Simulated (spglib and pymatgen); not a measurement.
Simulated powder pattern, Co Kα, λ = 1.79026 Å (kinematic, ideal powder, no thermal factors, no anomalous dispersion; the 14 strongest lines at most, above 1 %, up to 2θ = 90°):

```
2θ (°)  I/Imax (%)
------  ----------
21.70           23
35.59          100
36.24           48
41.50          3.8
42.64          8.1
50.23           15
52.19           28
63.49           20
64.77           38
75.35           18
76.93          8.6
84.68          9.8
87.74          9.0
88.12          8.9
```

Pick the candidate that matches the pattern.
A) Ba2CoWO6, I4/mmm (No. 139), a = b = 5.7564 Å, c = 8.4367 Å, α = β = γ = 90.00°
B) Ba2YCoO5, P2₁/c (No. 14), a = 7.9062 Å, b = 6.1134 Å, c = 14.5103 Å, α = γ = 90.00°, β = 121.30°
C) BaYb2CoO5, Pnma (No. 62), a = 12.1624 Å, b = 5.6586 Å, c = 7.0273 Å, α = β = γ = 90.00°
D) BaHo2CoO5, Pnma (No. 62), a = 12.3300 Å, b = 5.7412 Å, c = 7.1078 Å, α = β = γ = 90.00°

A, Ba2CoWO6, I4/mmm (No. 139), a = b = 5.7564 Å, c = 8.4367 Å, α = β = γ = 90.00°

Other candidates: BaYb2CoO5, DFT-relaxed, Materials Project mp-21083; Ba2YCoO5, DFT-relaxed, Materials Project mp-1205054; BaHo2CoO5, DFT-relaxed, Materials Project mp-505037.

Coordinates from mp-1274542 of the Materials Project (computed, not measured). Worked out with spglib and pymatgen to 0.01 Å.
